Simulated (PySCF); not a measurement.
Gas-phase reaction: (CH₃)₃SiH + H₂CSiH₂ + C₄H₁₀ (n-butane) ⇌ 2 Si(CH₃)₄

Method: PySCF energies plus ideal-gas RRHO corrections (1 bar). S°(298 K) at PBE0/def2-TZVP differs from the NASA 1993 table for C₄H₁₀ (n-butane) (-9 J/mol/K); whether the harmonic model or the table's entry is off was not settled. † marks an energy on the PBE0/def2-TZVP geometry and frequencies; other levels use their own. 6-31G* has spherical d functions here. All species are closed-shell singlets. H₂CSiH₂: computed as isolated molecules; such fragments, hydroxides, amides, oligomers or adducts are transient or little studied in the gas. The harmonic model lacks anharmonicity and excited electronic states, which grow with temperature; levels with a mode under 35 cm⁻¹ are left out. Internal rotation in (CH₃)₃SiH, C₄H₁₀ (n-butane), Si(CH₃)₄ is treated as a harmonic vibration of one conformer, which makes the entropy rough.

ΔH° and ΔS° at 298 K: BLYP/def2-TZVP† -293 kJ, -163 J/K; HF/6-31G* -317 kJ, -165 J/K; HF/def2-TZVP† -319 kJ, -163 J/K.

Problem. With the heat capacities included, give log10 K (1 bar) at 600, 800, 1200, 1400, 1600 K from BLYP/def2-TZVP†, HF/6-31G*, HF/def2-TZVP†.

Solution. 
```
T (K)  BLYP/def2-TZVP†  HF/6-31G*  HF/def2-TZVP†
-----  ---------------  ---------  -------------
600               17.2       19.2           19.5
800               11.1       12.5           12.8
1200               5.0        6.0            6.1
1400               3.3        4.1            4.3
1600               2.0        2.7            2.9
```
